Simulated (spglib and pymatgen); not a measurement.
Cs$_{4}$IrO$_{4}$: a form to analyse

```
CELL_PARAMETERS angstrom
      5.21553    -3.37111     0.00000
      5.21553     3.37111     0.00000
     -2.15376     0.00000     6.37074
ATOMIC_POSITIONS crystal
  Cs 0.80988 0.80988 0.41010
  Cs 0.19012 0.19012 0.58990
  Cs 0.61593 0.61593 0.84277
  Cs 0.38407 0.38407 0.15723
  Ir 0.00000 0.00000 0.00000
  O  0.90458 0.30864 0.18188
  O  0.09542 0.69136 0.81812
  O  0.69136 0.09542 0.81812
  O  0.30864 0.90458 0.18188
```

Task: Give the reciprocal lattice vectors (with 2π) and the volume of the Brillouin zone.

Result: rows in 1/Å:
```
 0.6024  -0.9319   0.2036
 0.6024   0.9319   0.2036
 0.0000   0.0000   0.9863
```

Zone volume 1.107 Å⁻³.

Task: How many irreducible k-points remain of a Γ-centred 6×6×6 mesh, with time reversal?

Result: 68 of 216.

The structure is the DFT-relaxed one (GGA, GGA+U or r2SCAN) of Materials Project entry mp-561672. (spglib and pymatgen; tolerance 0.01 Å.)
